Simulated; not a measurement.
Subject: the energy of configuration A over configuration B. The value is E(A) − E(B).

Cell A: a slab of composition Ti18WN18 built on Ti (hcp, P6₃/mmc) (0001), with 18 atoms on that crystal's sites, 37 atoms, hexagonal cell of 8.82 Å (67.4 Å²), symmetry P3m1 within 0.02 Å, 4.6 Å thick under 17 Å of vacuum, in-plane vectors held at the crystal's; planes from bottom to top: Ti9 | N9 | Ti9 | N9 | W; foreign atoms: six times N bound to 6 Ti at 1.98–2.28 Å; WN3 bound through W to 3 Ti at 2.77 Å; three times N bound to 3 Ti at 1.89–1.91 Å; N bound to 6 Ti at 1.95–2.50 Å; N bound to 6 Ti at 2.04–2.18 Å; three times N bound to 3 Ti at 1.87–1.92 Å and others; partly filled levels (a metallic host or states in the gap) with PBE; spin state with PBE: run without spin, k-point mesh 5×5×1.
```xyz
37
Lattice="8.8187 0.0000 0.0000 -4.4094 7.6372 0.0000 0.0000 0.0000 21.1359" Properties=species:S:1:pos:R:3 pbc="T T T"
Ti     0.0366     1.7183     7.9173
N     -0.0085     0.0061     9.1546
Ti     1.4698     0.7701    10.3718
N      0.0384     1.7194    11.6860
Ti    -1.4239     4.2164     8.0262
N     -1.4688     2.5353     9.1546
Ti    -0.0679     3.4336    10.3718
N     -1.4376     4.2243    11.4425
Ti    -2.9396     6.8416     8.0262
N     -2.9396     5.0915     8.8871
Ti    -1.4359     5.9596    10.6885
N     -2.9396     6.8259    11.4425
Ti     2.9030     1.7183     7.9173
N      2.9481     0.0061     9.1546
Ti     4.4282     0.8377    10.6374
N      2.9011     1.7194    11.6860
Ti     1.4698     4.2006     7.9173
N      1.4698     2.5457     9.1125
Ti     3.0075     3.4336    10.3718
N      1.4698     4.1985    11.6860
Ti    -0.0008     6.7882     8.1289
N      0.0096     5.0958     9.1546
Ti     1.4698     5.9618    10.6374
N      0.0012     6.7893    11.5499
Ti     5.8792     1.6981     8.1289
N      5.8792     0.0000     9.2649
Ti     7.3301     0.8377    10.6374
N      5.8792     1.6958    11.5499
Ti     4.3635     4.2164     8.0262
N      4.4083     2.5353     9.1546
Ti     5.8792     3.3552    10.6885
N      4.3772     4.2243    11.4425
Ti     2.9404     6.7882     8.1289
N      2.9300     5.0958     9.1546
Ti     4.3755     5.9596    10.6885
N      2.9384     6.7893    11.5499
W      1.4698     2.5457    12.4962
```

Cell B: a slab of composition Ti18WN18 built on Ti (hcp, P6₃/mmc) (0001), with 18 atoms on that crystal's sites, 37 atoms, hexagonal cell of 8.82 Å (67.4 Å²), symmetry P3m1 within 0.02 Å, 4.6 Å thick under 17 Å of vacuum, in-plane vectors held at the crystal's; planes from bottom to top: Ti9 | N9 | Ti | Ti8 | N9 | W, its two faces unlike (dipole correction applied); foreign atoms: three times N bound to 6 Ti at 2.04–2.23 Å; three times N bound to 3 Ti at 1.89–1.92 Å; three times N bound to 3 Ti at 1.90 Å; three times N bound to 6 Ti at 2.01–2.29 Å; WN3 bound through W to 1 Ti at 2.45 Å; three times N bound to 6 Ti at 1.97–2.28 Å; partly filled levels (a metallic host or states in the gap) with PBE; spin state with PBE: run without spin, k-point mesh 5×5×1.
```
CELL_PARAMETERS angstrom
      8.81874     0.00000     0.00000
     -4.40937     7.63725     0.00000
      0.00000     0.00000    21.18507
ATOMIC_POSITIONS crystal
  Ti 0.11079 0.22206 0.38039
  N  0.99910 0.00090 0.43446
  Ti 0.21607 0.10858 0.49975
  N  0.11558 0.22446 0.54319
  Ti 0.11260 0.55854 0.38112
  N  0.99910 0.33153 0.43446
  Ti 0.21607 0.44083 0.49975
  N  0.10990 0.55312 0.54252
  Ti 0.11260 0.88740 0.38112
  N  0.99755 0.66544 0.43189
  Ti 0.22222 0.77778 0.50382
  N  0.10990 0.89010 0.54252
  Ti 0.44082 0.21498 0.37464
  N  0.33456 0.00245 0.43189
  Ti 0.55917 0.10858 0.49975
  N  0.44899 0.23132 0.55191
  Ti 0.44082 0.55918 0.37464
  N  0.33200 0.33266 0.42845
  Ti 0.55556 0.44444 0.47639
  N  0.44899 0.55101 0.55191
  Ti 0.44146 0.88740 0.38112
  N  0.33456 0.66544 0.43189
  Ti 0.55917 0.78393 0.49975
  N  0.44688 0.89010 0.54252
  Ti 0.77794 0.22206 0.38039
  N  0.66847 0.00090 0.43446
  Ti 0.88889 0.11111 0.50351
  N  0.77554 0.22446 0.54319
  Ti 0.78502 0.55918 0.37464
  N  0.66734 0.33266 0.42845
  Ti 0.89142 0.44083 0.49975
  N  0.76868 0.55101 0.55191
  Ti 0.77794 0.88921 0.38039
  N  0.66734 0.66800 0.42845
  Ti 0.89142 0.78393 0.49975
  N  0.77554 0.88442 0.54319
  W  0.55556 0.44444 0.59227
```

Computed with an electronic-structure code (plane waves, PAW), its PAW set soft_1, cutoff 420 eV, 500 eV for r2SCAN. The structures are at rest with PBE, within the held lattices; other levels are single points on them. Neutral cells; Fermi-Dirac smearing of at most 0.10 eV in the solids, energies taken to zero width. The lattices are those relaxed with PBE or held as stated, so at other levels the solids can be strained, which adds to the spread. Larger cells are relaxed from a start prepared with the learned potential CHGNet, on a coarser mesh till forces fall under 0.03 eV/Å, which some starts already meet. A dispersion term (D3(BJ), or D4 for r2SCAN) was computed beside these levels and is taken off wherever the name lacks it. Space groups of crystals are read within 0.01 Å. No zero-point or thermal terms. The structures are the rest points that the relaxations reached, not proven lowest. The runs are scalar-relativistic, without spin-orbit coupling. No Hubbard U is applied. Values are for these cell sizes. Cell A has symmetry P3m1 within 0.02 Å and got no random move, so less symmetric positions, which may lie lower, weren't tried. Cell B has symmetry P3m1 within 0.02 Å and got no random move, so less symmetric positions, which may lie lower, weren't tried.

### Question
What is the computed value (r2SCAN)?

### Answer
-1.16 eV for A less B, so A lies lower.

### Question
List the value at the remaining levels and say how far they part.

### Answer
```tsv
Functional	value (eV)	less r2SCAN
PBE	-1.22	-0.06
```

The levels shown span 0.06 eV, from PBE (-1.22) to r2SCAN (-1.16).

The program is a code for electronic structure.
